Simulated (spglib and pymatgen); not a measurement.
Simulated powder pattern, Cu Kα1, λ = 1.54056 Å (kinematic, ideal powder, no thermal factors, no anomalous dispersion; the 14 strongest lines at most, above 1 %, up to 2θ = 90°):

```json
[
 {"2θ (°)": "30.00", "I/Imax (%)": "100"},
 {"2θ (°)": "34.67", "I/Imax (%)": "34"},
 {"2θ (°)": "35.01", "I/Imax (%)": "17"},
 {"2θ (°)": "49.84", "I/Imax (%)": "12"},
 {"2θ (°)": "50.09", "I/Imax (%)": "24"},
 {"2θ (°)": "59.27", "I/Imax (%)": "29"},
 {"2θ (°)": "59.73", "I/Imax (%)": "14"},
 {"2θ (°)": "62.35", "I/Imax (%)": "12"},
 {"2θ (°)": "73.15", "I/Imax (%)": "3.9"},
 {"2θ (°)": "81.03", "I/Imax (%)": "5.9"},
 {"2θ (°)": "81.43", "I/Imax (%)": "12"},
 {"2θ (°)": "83.55", "I/Imax (%)": "5.5"},
 {"2θ (°)": "83.75", "I/Imax (%)": "5.5"},
 {"2θ (°)": "84.34", "I/Imax (%)": "5.4"}
]
```

Task: Which structure gives this pattern?
A) Nd3Ho, I4/mmm (No. 139), a = b = 5.1708 Å, c = 10.2437 Å, α = β = γ = 90.00°
B) PmNd3, Pm-3m (No. 221), a = b = c = 5.1995 Å, α = β = γ = 90.00°
C) LaNd3, Pm-3m (No. 221), a = b = c = 5.2380 Å, α = β = γ = 90.00°
D) Pr3Nd, I4/mmm (No. 139), a = b = 5.2589 Å, c = 10.4863 Å, α = β = γ = 90.00°

Result: A, Nd3Ho, I4/mmm (No. 139), a = b = 5.1708 Å, c = 10.2437 Å, α = β = γ = 90.00°

Other candidates: PmNd3, DFT-relaxed, Materials Project mp-1186243; Pr3Nd, DFT-relaxed, Materials Project mp-1186724; LaNd3, DFT-relaxed, Materials Project mp-1185074.

Structure: Materials Project mp-976418, relaxed with DFT. Analysis: spglib and pymatgen, 0.01 Å.
